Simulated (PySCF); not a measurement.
Gas-phase reaction: TiCl3OH + OH = TiCl2(OH)2 + Cl

Method: PySCF energies (xtb for GFN2) plus ideal-gas RRHO corrections (1 bar). † marks an energy on the PBE0/def2-TZVP geometry and frequencies; other levels use their own. Open shells (unrestricted): OH (multiplicity 2, electronic degeneracy 4), Cl (multiplicity 2, electronic degeneracy 6); the rest are closed-shell singlets. GFN2 has no spin-polarisation term. Spin-orbit splitting is ignored; it lowers the true energy and changes the entropy of OH, Cl. TiCl3OH, TiCl2(OH)2: computed as isolated molecules; such fragments, hydroxides, amides, oligomers or adducts are transient or little studied in the gas. The harmonic model lacks anharmonicity and excited electronic states, which grow with temperature; levels with a mode under 35 cm⁻¹ are left out. Soft modes under 120 cm⁻¹ make the harmonic entropy rough for TiCl3OH, TiCl2(OH)2. Warning, point group unlike the PBE0 one: TiCl2(OH)2, TiCl3OH (GFN2-xTB).

ΔH° and ΔS° at 298 K: GFN2-xTB -154 kJ, -12 J/K; M06-2X/def2-TZVP† -52 kJ, -20 J/K; PBE0/def2-QZVP† -39 kJ, -20 J/K; LDA/def2-TZVP† -65 kJ, -20 J/K.

Question: With the heat capacities included, give log10 K (1 bar) at 500, 1000, 1200, 1600, 2500 K from GFN2-xTB, M06-2X/def2-TZVP†, PBE0/def2-QZVP†, LDA/def2-TZVP†.

Answer: 
```
T (K)  GFN2-xTB  M06-2X/def2-TZVP†  PBE0/def2-QZVP†  LDA/def2-TZVP†
-----  --------  -----------------  ---------------  --------------
500        15.4                4.4              3.0             5.8
1000        7.5                1.8              1.1             2.5
1200        6.2                1.4              0.8             2.0
1600        4.6                0.9              0.5             1.3
2500        3.0                0.4              0.1             0.7
```
